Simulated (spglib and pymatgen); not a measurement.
Consider the following.

```
CELL_PARAMETERS angstrom
      6.34840    -2.58299     0.00000
      6.34840     2.58299     0.00000
     -1.79308     0.00000    11.41254
ATOMIC_POSITIONS crystal
  Co 0.97233 0.56943 0.64882
  Co 0.02767 0.43057 0.35118
  Co 0.43057 0.02767 0.85118
  Co 0.56943 0.97233 0.14882
  Te 0.15744 0.84256 0.25000
  Te 0.84256 0.15744 0.75000
  Te 0.06197 0.66871 0.94590
  Te 0.93803 0.33129 0.05410
  Te 0.33129 0.93803 0.55410
  Te 0.66871 0.06197 0.44590
  O  0.72842 0.74878 0.47086
  O  0.27158 0.25122 0.52914
  O  0.25122 0.27158 0.02914
  O  0.74878 0.72842 0.97086
  O  0.43206 0.17334 0.30853
  O  0.56794 0.82666 0.69147
  O  0.82666 0.56794 0.19147
  O  0.17334 0.43206 0.80853
  O  0.00924 0.76454 0.36200
  O  0.99076 0.23546 0.63800
  O  0.23546 0.99076 0.13800
  O  0.76454 0.00924 0.86200
  O  0.98983 0.84883 0.64389
  O  0.01017 0.15117 0.35611
  O  0.15117 0.01017 0.85611
  O  0.84883 0.98983 0.14389
```

**Question.** Reduce this cell to its standard setting and name the space group.

**Answer.** Monoclinic, point group 2/m, Pearson symbol mS52; the primitive cell holds 26 atoms. Sites, in one of the equivalent choices of origin:

Space group C2/c (No. 15); a = 12.697 Å, b = 5.166 Å, c = 11.553 Å, α = γ = 90.00°, β = 98.93°

```csv
atom,site,symmetry,x,y,z
Co,8f,1,0.2709,0.2986,0.1488
Te,4e,2,0.0000,0.1574,0.2500
Te,8f,1,0.1347,0.1966,0.5541
O,8f,1,0.2614,0.0102,0.5291
O,8f,1,0.3027,0.1294,0.3085
O,8f,1,0.1131,0.1223,0.1380
O,8f,1,0.4193,0.4295,0.1439
```

Coordinates from mp-18855 of the Materials Project (computed, not measured). By spglib and pymatgen, symprec 0.01 Å.
